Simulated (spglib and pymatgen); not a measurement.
Space group Fd-3m, origin choice 1 (No. 227); a = 11.6355 Å, b = 11.6355 Å, c = 11.6355 Å, α = 90.00°, β = 90.00°, γ = 90.00°

| atom | site | symmetry | x | y | z |
|---|---|---|---|---|---|
| Y | 16d | .-3m | 0.6250 | 0.6250 | 0.6250 |
| Mg | 8a | -43m | 0.0000 | 0.0000 | 0.0000 |
| Se | 32e | .3m | 0.3795 | 0.3795 | 0.3795 |

**Question.** Which lines does a powder of this crystal give with Cu Kα radiation (λ = 1.54184 Å)?

**Answer.** Simulated powder pattern, Cu Kα, λ = 1.54184 Å (kinematic, ideal powder, no thermal factors, no anomalous dispersion; the 30 strongest lines at most, above 1 %, up to 2θ = 90°):

```tsv
2θ (°)	I/Imax (%)	hkl
13.18	33	(111)
21.60	1.6	(220)
25.39	32	(311)
26.54	17	(222)
30.74	100	(400)
33.57	3.5	(331)
40.28	18	(511)+(333)
44.02	90	(440)
46.15	8.4	(531)
51.50	4.5	(533)
52.14	6.9	(622)
54.65	25	(444)
56.48	5.4	(551)+(711)
61.18	7.0	(553)+(731)
64.02	14	(800)
70.03	5.1	(751)+(555)
70.56	2.6	(662)
72.68	32	(840)
74.26	2.8	(911)+(753)
78.40	4.6	(931)
80.96	29	(844)
82.48	1.6	(933)+(755)
86.53	5.8	(951)+(773)
87.03	1.9	(10 2 2)+(666)
```

Coordinates from mp-15803 of the Materials Project (computed, not measured). (spglib and pymatgen; tolerance 0.01 Å.)
